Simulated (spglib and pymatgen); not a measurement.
**Cs2KCuF6 in Fm-3m**

```cif
data_Cs8Cu4F24K4
_chemical_formula_sum 'K4 Cs8 Cu4 F24'
_space_group_name_H-M_alt 'Fm-3m'
_space_group_IT_number 225
_space_group_name_Hall '-F 4 2 3'
_cell_length_a 9.11991
_cell_length_b 9.11991
_cell_length_c 9.11991
_cell_angle_alpha 90.000
_cell_angle_beta 90.000
_cell_angle_gamma 90.000
loop_
_atom_site_label
_atom_site_type_symbol
_atom_site_symmetry_multiplicity
_atom_site_Wyckoff_symbol
_atom_site_fract_x
_atom_site_fract_y
_atom_site_fract_z
_atom_site_occupancy
K1 K 4 b 0.50000 0.50000 0.50000 1
Cs1 Cs 8 c 0.25000 0.25000 0.25000 1
Cu1 Cu 4 a 0.00000 0.00000 0.00000 1
F1 F 24 e 0.00000 0.00000 0.21344 1
```

Q: Decompose the zone-centre vibrations into irreducible representations and say which are IR or Raman active.

A: Point group m-3m, 10 atoms in the primitive cell, 30 modes. Γ = A1g + Eg + T1g + 2T2g + 5T1u + T2u. Acoustic: T1u. IR active: 4T1u. Raman active: A1g + Eg + 2T2g. Silent: T1g + T2u. (Labels as in phonopy's character tables, standard setting.)

Structure: Materials Project mp-6968, relaxed with DFT. Analysis: spglib and pymatgen, 0.01 Å.
